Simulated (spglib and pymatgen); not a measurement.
Space group I4/mmm (No. 139); a = b = 8.4564 Å, c = 4.5372 Å, α = β = γ = 90.00°

| atom | site | symmetry | x | y | z |
|---|---|---|---|---|---|
| Nd | 2a | 4/mmm | 0.0000 | 0.0000 | 0.0000 |
| Mn | 8f | ..2/m | 0.2500 | 0.2500 | 0.2500 |
| Co | 8i | m2m. | 0.0000 | 0.3608 | 0.0000 |
| Co | 8j | m2m. | 0.0000 | 0.2319 | 0.5000 |

Problem. List all atoms of the conventional cell.

Solution. 26 atoms, in fractional coordinates:

```json
[
 {"atom": "Nd", "x": "0.0000", "y": "0.0000", "z": "0.0000"},
 {"atom": "Nd", "x": "0.5000", "y": "0.5000", "z": "0.5000"},
 {"atom": "Mn", "x": "0.2500", "y": "0.2500", "z": "0.2500"},
 {"atom": "Mn", "x": "0.2500", "y": "0.2500", "z": "0.7500"},
 {"atom": "Mn", "x": "0.2500", "y": "0.7500", "z": "0.2500"},
 {"atom": "Mn", "x": "0.2500", "y": "0.7500", "z": "0.7500"},
 {"atom": "Mn", "x": "0.7500", "y": "0.2500", "z": "0.2500"},
 {"atom": "Mn", "x": "0.7500", "y": "0.2500", "z": "0.7500"},
 {"atom": "Mn", "x": "0.7500", "y": "0.7500", "z": "0.2500"},
 {"atom": "Mn", "x": "0.7500", "y": "0.7500", "z": "0.7500"},
 {"atom": "Co", "x": "0.0000", "y": "0.3608", "z": "0.0000"},
 {"atom": "Co", "x": "0.0000", "y": "0.6392", "z": "0.0000"},
 {"atom": "Co", "x": "0.1392", "y": "0.5000", "z": "0.5000"},
 {"atom": "Co", "x": "0.3608", "y": "0.0000", "z": "0.0000"},
 {"atom": "Co", "x": "0.5000", "y": "0.1392", "z": "0.5000"},
 {"atom": "Co", "x": "0.5000", "y": "0.8608", "z": "0.5000"},
 {"atom": "Co", "x": "0.6392", "y": "0.0000", "z": "0.0000"},
 {"atom": "Co", "x": "0.8608", "y": "0.5000", "z": "0.5000"},
 {"atom": "Co", "x": "0.0000", "y": "0.2319", "z": "0.5000"},
 {"atom": "Co", "x": "0.0000", "y": "0.7681", "z": "0.5000"},
 {"atom": "Co", "x": "0.2319", "y": "0.0000", "z": "0.5000"},
 {"atom": "Co", "x": "0.2681", "y": "0.5000", "z": "0.0000"},
 {"atom": "Co", "x": "0.5000", "y": "0.2681", "z": "0.0000"},
 {"atom": "Co", "x": "0.5000", "y": "0.7319", "z": "0.0000"},
 {"atom": "Co", "x": "0.7319", "y": "0.5000", "z": "0.0000"},
 {"atom": "Co", "x": "0.7681", "y": "0.0000", "z": "0.5000"}
]
```

Structure: Materials Project mp-1104681, relaxed with DFT. Worked out with spglib and pymatgen to 0.01 Å.
